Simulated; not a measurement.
One start relaxed at several levels (unnamed code in def2-SVP; the program runs unrestricted): [pentachlorodisilane]+, multiplicity 2.

```xyz
8

Cl     1.6447    -1.9218     0.7921
Si     1.1632    -0.2211    -0.0801
Cl     2.1949     1.2714     0.7388
Si    -1.1084     0.1895     0.0148
Cl    -1.8590     0.3742     1.8614
Cl    -1.5656     1.9055    -0.9288
Cl    -2.1226    -1.3130    -0.9067
H      1.6527    -0.2846    -1.4914
```
Charge +1, spin multiplicity 2.

Bonds are judged by distance (1.2 times the sum of covalent radii, 1.32 for bridging hydrogen, 1.5 where pieces are held stiffly; atoms across a flat four-ring of two O, N, S or halogen bridges, and doubly bridged s-block atoms, are not joined).

The multiplicity alone is fixed; the levels may sit in different spatial states.

| level | first stationary point | lowering from it (kcal/mol) | final structure | point group | Cl–Si bonds (Å) | Si–Si bonds (Å) | Si–H bonds (Å) | lowest mode (cm⁻¹) | rough cost (core-s, shared machine) |
|---|---|---|---|---|---|---|---|---|---|
| PBE | minimum | 0.0 | same bonds | Cs | 2.024 to 2.030 | 2.578 | 1.495 | 28 | 300 |
| r2SCAN | minimum | 0.0 | same bonds | Cs | 2.009 to 2.014 | 2.580 | 1.481 | 29 | 500 |
| PBE0 | minimum | 0.0 | same bonds | Cs | 2.003 to 2.008 | 2.599 | 1.481 | 28 | 500 |

No other multiplicity that converged ends lower. At the end point <S²> = 0.75.
